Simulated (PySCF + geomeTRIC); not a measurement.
Species: C3H4O, SMILES `C1[C@@H]2O[C@H]12` (charge 0, multiplicity 1).

Question: Give a relaxed geometry from PBE-D3(BJ)/def2-TZVP in PySCF + geomeTRIC.

Answer: the end point of this relaxation (outside a Z-matrix the atoms follow the SMILES, hydrogens last).
Z-matrix (Å, degrees):
```
C
H 1 1.0841
C 1 1.4314 2 133.27
H 3 1.0841 1 133.28 2 -0.01
O 1 1.4551 2 124.43 3 80.01
C 1 1.5037 2 138.81 5 -174.77
H 6 1.0955 1 116.38 2 18.84
H 6 1.0956 7 116.38 1 147.91
```
